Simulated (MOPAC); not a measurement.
MOPAC input (PM7):

```
PM7 FORCE THERMO(298,298) PRECISE LET CHARGE=1 GEO-OK AUX(PRECISION=9) THREADS=1
C2HN2

N     0.00000000 1    0.00000000 1   -1.74013099 1
C    -0.00000000 1   -0.00000000 1   -0.58908489 1
C     0.00000000 1    0.00000000 1    0.79537502 1
N    -0.00000000 1   -0.00000000 1    1.95352104 1
H     0.00000000 1    0.00000000 1   -2.73484629 1
```

**Question.** Which zero-point energy does it print?

**Answer.** 17.09 kcal/mol, from the harmonic wavenumbers of PM7.
